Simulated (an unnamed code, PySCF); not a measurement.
This unnamed-code input computes a CAM-B3LYP/def2-TZVPD energy:

Input for the unnamed code:
```yaml
crystal:
  periodic: [false, false, false]
  atoms:
    - {symbol: Na, position_ang: [-0.00000000, -0.00000000, -0.16939466]}
    - {symbol: H, position_ang: [0.00000000, 0.00000000, 1.86334128]}
basis:
  gaussian:
    orbitals: def2-TZVPD
hamiltonian:
  xc: {name: CAM-B3LYP}
total_charge: -1
magnetization: {spin_polarized: true, initial_magnetization: 1}
output: {forces: true}
```

**Question.** Write an input for the same energy in PySCF and say what it gives.

**Answer.** 
```python
from pyscf import gto, scf, dft

mol = gto.M(
    atom='''
    Na   -0.00000000   -0.00000000   -0.16939466
    H     0.00000000    0.00000000    1.86334128
    ''',
    basis='def2-tzvpd',
    charge=-1,
    spin=1,
    symmetry='C2v',
    verbose=4,
)

mf = dft.UKS(mol, xc='camb3lyp').density_fit(auxbasis='def2-universal-jkfit')
mf.grids.level = 3
mf.conv_tol = 1e-9
mf.max_cycle = 100
mf.max_memory = 1500
mf.kernel()
if not mf.converged:
    mf = mf.newton()
    mf.kernel(mf.make_rdm1())
mf.analyze()
```
It gives -162.85145 Eh, and the unnamed code -162.85119 Eh, a difference of 0.26 mEh, from the treatment of integrals and grids.
